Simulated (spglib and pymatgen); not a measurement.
```cif
data_Pt6S16Ta4
_chemical_formula_sum 'Ta4 Pt6 S16'
_space_group_name_H-M_alt 'Pbam'
_space_group_IT_number 55
_space_group_name_Hall '-P 2 2ab'
_cell_length_a 10.57723
_cell_length_b 14.64145
_cell_length_c 3.46291
_cell_angle_alpha 90.000
_cell_angle_beta 90.000
_cell_angle_gamma 90.000
loop_
_atom_site_label
_atom_site_type_symbol
_atom_site_symmetry_multiplicity
_atom_site_Wyckoff_symbol
_atom_site_fract_x
_atom_site_fract_y
_atom_site_fract_z
_atom_site_occupancy
Ta1 Ta 4 h 0.20085 0.12284 0.50000 1
Pt1 Pt 4 g 0.36137 0.22374 0.00000 1
Pt2 Pt 2 a 0.00000 0.00000 0.00000 1
S1 S 4 h 0.43262 0.12693 0.50000 1
S2 S 4 g 0.22136 0.00062 0.00000 1
S3 S 4 g 0.03373 0.15706 0.00000 1
S4 S 4 h 0.23883 0.28799 0.50000 1
```

Task: Compute the powder pattern for Cu Kα1 radiation (λ = 1.54056 Å).

Result: Simulated powder pattern, Cu Kα1, λ = 1.54056 Å (kinematic, ideal powder, no thermal factors, no anomalous dispersion; the 30 strongest lines at most, above 1 %, up to 2θ = 90°):

```csv
2θ (°),d (Å),I/Imax (%),hkl
10.31,8.574,59,(110)
12.08,7.321,13,(020)
14.70,6.020,100,(120)
17.82,4.974,18,(210)
20.02,4.431,13,(130)
20.70,4.287,11,(220)
24.80,3.587,30,(230)
29.74,3.002,10,(121)
30.84,2.897,17,(201)
31.45,2.842,37,(211)
32.79,2.729,12,(131)
35.00,2.562,9.2,(250)
35.66,2.516,49,(041)
36.08,2.487,16,(420)
36.69,2.447,7.5,(141)
36.87,2.436,23,(311)
38.70,2.325,7.2,(430)
39.99,2.253,19,(350)
43.17,2.094,11,(510)
43.46,2.080,15,(411)
44.10,2.052,8.8,(170)
44.83,2.020,24,(421)
46.28,1.960,26,(161)
51.74,1.765,8.5,(171)
52.22,1.750,8.0,(610)
52.83,1.731,14,(002)
57.86,1.592,7.4,(461)
60.17,1.537,12,(551)
68.26,1.373,8.2,(352)
69.07,1.359,8.5,(391)
```

The structure is the DFT-relaxed one (GGA, GGA+U or r2SCAN) of Materials Project entry mp-560046. Worked out with spglib and pymatgen to 0.01 Å.
